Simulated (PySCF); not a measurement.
Gas-phase reaction: 2 ZrCl₄ + 2 H₂O₂ ⇌ 2 ZrCl₄.H₂O + O₂

Method: PySCF energies (xtb for GFN2) plus ideal-gas RRHO corrections (1 bar). S°(298 K) at PBE0/def2-TZVP differs from the NASA 1993 table for H₂O₂ (-8 J/mol/K); whether the harmonic model or the table's entry is off was not settled. † marks an energy on the PBE0/def2-TZVP geometry and frequencies; other levels use their own. CCSD(T) freezes the core. Open shells (unrestricted): O₂ (multiplicity 3); the rest are closed-shell singlets. GFN2 has no spin-polarisation term. Zr: scalar-relativistic def2 core potential, no spin-orbit coupling. No R ln 2 is added for the mirror-image form of H₂O₂. Adducts (ZrCl₄.H₂O) have no counterpoise correction, and HF, PBE, BLYP, B3LYP and PBE0 lack dispersion. ZrCl₄.H₂O: computed as isolated molecules; such fragments, hydroxides, amides, oligomers or adducts are transient or little studied in the gas. CCSD(T) isn't extrapolated to the basis-set limit. The harmonic model lacks anharmonicity and excited electronic states, which grow with temperature; levels with a mode under 35 cm⁻¹ are left out. Internal rotation in H₂O₂ is treated as a harmonic vibration of one conformer, which makes the entropy rough. Soft modes under 120 cm⁻¹ make the harmonic entropy rough for ZrCl₄, ZrCl₄.H₂O. Warning, point group unlike the PBE0 one: H₂O₂ (GFN2-xTB).

ΔH° and ΔS° at 298 K: BLYP/def2-TZVP† -291 kJ, -101 J/K; CCSD(T)/def2-SVP† -394 kJ, -101 J/K; GFN2-xTB -159 kJ, -100 J/K.

Q: With the heat capacities included, give log10 K (1 bar) at 500, 1000, 1200, 1600, 1800 K from BLYP/def2-TZVP†, CCSD(T)/def2-SVP†, GFN2-xTB.

A: 
| T (K) | BLYP/def2-TZVP† | CCSD(T)/def2-SVP† | GFN2-xTB |
|---|---|---|---|
| 500 | 25.3 | 36.1 | 11.6 |
| 1000 | 10.7 | 16.1 | 3.9 |
| 1200 | 8.4 | 12.8 | 2.7 |
| 1600 | 5.5 | 8.9 | 1.3 |
| 1800 | 4.6 | 7.5 | 0.8 |
